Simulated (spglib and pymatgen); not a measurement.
Simulated powder pattern, Cu Kα1, λ = 1.54056 Å (kinematic, ideal powder, no thermal factors, no anomalous dispersion; the 14 strongest lines at most, above 1 %, up to 2θ = 90°):

```json
[
 {"2θ (°)": "8.79", "I/Imax (%)": "16"},
 {"2θ (°)": "19.51", "I/Imax (%)": "12"},
 {"2θ (°)": "21.22", "I/Imax (%)": "18"},
 {"2θ (°)": "22.96", "I/Imax (%)": "52"},
 {"2θ (°)": "27.55", "I/Imax (%)": "19"},
 {"2θ (°)": "27.68", "I/Imax (%)": "20"},
 {"2θ (°)": "31.64", "I/Imax (%)": "100"},
 {"2θ (°)": "35.17", "I/Imax (%)": "17"},
 {"2θ (°)": "35.71", "I/Imax (%)": "23"},
 {"2θ (°)": "37.67", "I/Imax (%)": "11"},
 {"2θ (°)": "39.12", "I/Imax (%)": "27"},
 {"2θ (°)": "50.99", "I/Imax (%)": "10"},
 {"2θ (°)": "54.00", "I/Imax (%)": "14"},
 {"2θ (°)": "66.23", "I/Imax (%)": "12"}
]
```

Question: To which candidate does the pattern belong?
A. Ag2HgGeS4, Pc (No. 7), a = 6.7120 Å, b = 7.0212 Å, c = 10.5512 Å, α = γ = 90.00°, β = 129.39°
B. Ag2SnHgS4, Pmn2₁ (No. 31), a = 8.2270 Å, b = 7.2549 Å, c = 6.8837 Å, α = β = γ = 90.00°
C. CuHgSI, Pna2₁ (No. 33), a = 7.2102 Å, b = 8.5118 Å, c = 7.0847 Å, α = β = γ = 90.00°
D. AgHgSI, Pmma (No. 51), a = 10.1980 Å, b = 4.6018 Å, c = 10.0491 Å, α = β = γ = 90.00°

Answer: D, AgHgSI, Pmma (No. 51), a = 10.1980 Å, b = 4.6018 Å, c = 10.0491 Å, α = β = γ = 90.00°

Other candidates: CuHgSI, DFT-relaxed, Materials Project mp-542426; Ag2SnHgS4, DFT-relaxed, Materials Project mp-1214926; Ag2HgGeS4, DFT-relaxed, Materials Project mp-1229141.

Structure: Materials Project mp-558446, relaxed with DFT. Worked out with spglib and pymatgen to 0.01 Å.
